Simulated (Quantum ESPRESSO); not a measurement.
The steps of a band-structure calculation for MnFe3 (P1, 4 atoms in the cell) with Quantum ESPRESSO.

Method: LDA (PZ), PSlibrary ultrasoft (LDA) pseudopotentials (plane waves; Quantum ESPRESSO 7.5).

Step 1 (scf):

```fortran
&CONTROL
    calculation = 'scf'
    prefix = 'mnfe3'
    outdir = './work'
    pseudo_dir = './'
    tprnfor = .true.
    tstress = .true.
/
&SYSTEM
    ibrav = 0
    celldm(1) = 4.6681526511
    nat = 4
    ntyp = 2
    ecutwfc = 65
    ecutrho = 650
    occupations = 'smearing'
    smearing = 'fermi-dirac'
    degauss = 0.0099958
/
&ELECTRONS
    conv_thr = 1.0e-11
/
ATOMIC_SPECIES
Mn    54.9380  Mn.pz-spn-rrkjus_psl.1.0.0.UPF
Fe    55.8450  Fe.pz-n-rrkjus_psl.1.0.0.UPF
CELL_PARAMETERS {alat}
   1.0000000000     0.0000000000     0.0000000000
  -0.5000000000     0.8660253089     0.0000000000
   0.0000000000     0.0000000000     3.1682805188
ATOMIC_POSITIONS {angstrom}
Mn    1.0846517775    0.6706890841    0.0060029562
Fe    1.3117792019    0.7548287364    3.9488103181
Fe   -0.0264628745    1.3927283862    2.0342038379
Fe    0.1003094248    1.4604037933    5.7507928877
K_POINTS {automatic}
6 6 2  0 0 0
```

Step 2 (bands):

```fortran
&CONTROL
    calculation = 'bands'
    prefix = 'mnfe3'
    outdir = './work'
    pseudo_dir = './'
    verbosity = 'high'
/
&SYSTEM
    ibrav = 0
    celldm(1) = 4.6681526511
    nat = 4
    ntyp = 2
    ecutwfc = 65
    ecutrho = 650
    occupations = 'smearing'
    smearing = 'fermi-dirac'
    degauss = 0.0099958
    nbnd = 28
/
&ELECTRONS
    conv_thr = 1.0e-11
    startingwfc = 'random'
    diago_thr_init = 1.0d-6
    diagonalization = 'cg'
/
ATOMIC_SPECIES
Mn    54.9380  Mn.pz-spn-rrkjus_psl.1.0.0.UPF
Fe    55.8450  Fe.pz-n-rrkjus_psl.1.0.0.UPF
CELL_PARAMETERS {alat}
   1.0000000000     0.0000000000     0.0000000000
  -0.5000000000     0.8660253089     0.0000000000
   0.0000000000     0.0000000000     3.1682805188
ATOMIC_POSITIONS {angstrom}
Mn    1.0846517775    0.6706890841    0.0060029562
Fe    1.3117792019    0.7548287364    3.9488103181
Fe   -0.0264628745    1.3927283862    2.0342038379
Fe    0.1003094248    1.4604037933    5.7507928877
K_POINTS {crystal_b}
12
  0.00000000   0.00000000   0.00000000  15  ! G
  0.50000000   0.00000000   0.00000000   8  ! M
  0.33333333   0.33333333   0.00000000  17  ! K
  0.00000000   0.00000000   0.00000000   4  ! G
  0.00000000   0.00000000   0.50000000  15  ! A
  0.50000000   0.00000000   0.50000000   8  ! L
  0.33333333   0.33333333   0.50000000  17  ! H
  0.00000000   0.00000000   0.50000000   1  ! A
  0.50000000   0.00000000   0.50000000   4  ! L
  0.50000000   0.00000000   0.00000000   1  ! M
  0.33333333   0.33333333   0.00000000   4  ! K
  0.33333333   0.33333333   0.50000000   1  ! H
```

Step 3 (bands.x):

```fortran
&BANDS
    prefix = 'mnfe3'
    outdir = './work'
    filband = 'bands.dat'
    lsym = .false.
/
```

Output of bands (abridged):

```
     file Mn.pz-spn-rrkjus_psl.1.0.0.UPF: wavefunction(s)  3S 3P renormalized
     file Fe.pz-n-rrkjus_psl.1.0.0.UPF: wavefunction(s)  3D renormalized

     Atomic positions and unit cell read from directory:
     ./work/mnfe3.save/
     G-vector sticks info
     --------------------
     sticks:   dense  smooth     PW     G-vecs:    dense   smooth      PW
     Sum         967     379    121                77947    19653    3415

   [... lines left out ...]
     unit-cell volume          =     279.1190 (a.u.)^3
     number of k points=    95  Fermi-Dirac smearing, width (Ry)=  0.0100
   [... lines left out ...]
        k(    2) = (   0.0333333   0.0192450   0.0000000), wk =   0.0210526
        k(    3) = (   0.0666667   0.0384900   0.0000000), wk =   0.0210526
   [... 92 lines left out ...]

     Dense  grid:    77947 G-vectors     FFT dimensions: (  40,  40, 125)

     Smooth grid:    19653 G-vectors     FFT dimensions: (  24,  24,  75)

     The potential is recalculated from file :
     ./work/mnfe3.save/charge-density

     Band Structure Calculation
     CG style diagonalization

     ethr =  1.00E-06,  avg # of iterations = 50.5

     End of band structure calculation

          k = 0.0000 0.0000 0.0000 (  2431 PWs)   bands (ev):

   -62.5076 -31.6904 -31.2475 -31.2082   7.1685   9.5572   9.7129  11.1158
    13.8346  14.0134  14.1287  14.1786  14.2133  14.2903  14.5785  14.6003
    14.7430  15.1431  15.2038  15.3352  15.4068  16.3545  16.4426  16.5936
    16.7190  16.7950  16.9318  17.2440

          k = 0.0333 0.0192 0.0000 (  2437 PWs)   bands (ev):

   -62.5065 -31.6893 -31.2545 -31.2098   7.2097   9.5920   9.7485  11.1428
    13.7930  13.9762  14.1455  14.1825  14.2291  14.2980  14.5610  14.6097
    14.7743  15.1384  15.2082  15.3329  15.3885  16.2150  16.3603  16.4701
    16.5938  16.8786  17.2236  17.4150

   [... 93 blocks of this kind left out ...]
```

Output of bands.x (abridged):

```
     Reading xml data from directory:

     ./work/mnfe3.save/
     file Mn.pz-spn-rrkjus_psl.1.0.0.UPF: wavefunction(s)  3S 3P renormalized
     file Fe.pz-n-rrkjus_psl.1.0.0.UPF: wavefunction(s)  3D renormalized

     G-vector sticks info
     --------------------
     sticks:   dense  smooth     PW     G-vecs:    dense   smooth      PW
     Sum         967     379    121                77947    19653    3415

     Reading collected, re-writing distributed wavefunctions
     high-symmetry point:  0.0000 0.0000 0.0000   x coordinate   0.0000
     high-symmetry point:  0.5000 0.2887 0.0000   x coordinate   0.5774
     high-symmetry point:  0.3333 0.5774 0.0000   x coordinate   0.9107
     high-symmetry point:  0.0000 0.0000 0.0000   x coordinate   1.5774
     high-symmetry point:  0.0000 0.0000 0.1578   x coordinate   1.7352
     high-symmetry point:  0.5000 0.2887 0.1578   x coordinate   2.3125
     high-symmetry point:  0.3333 0.5774 0.1578   x coordinate   2.6458
     high-symmetry point:  0.0000 0.0000 0.1578   x coordinate   3.3125
     high-symmetry point:  0.5000 0.2887 0.1578   x coordinate   3.3125
     high-symmetry point:  0.5000 0.2887 0.0000   x coordinate   3.4703
     high-symmetry point:  0.3333 0.5774 0.0000   x coordinate   3.4703
     high-symmetry point:  0.3333 0.5774 0.1578   x coordinate   3.6281

     Plottable bands (eV) written to file bands.dat.gnu
     Bands written to file bands.dat

   JOB DONE.
```

The starting cell comes from a database of computed structures (which also holds hypothetical and non-ambient phases and stackings), without a prior relaxation at this level. Its atoms were displaced at random from the sites of space group no. 187. Spin polarisation is off.
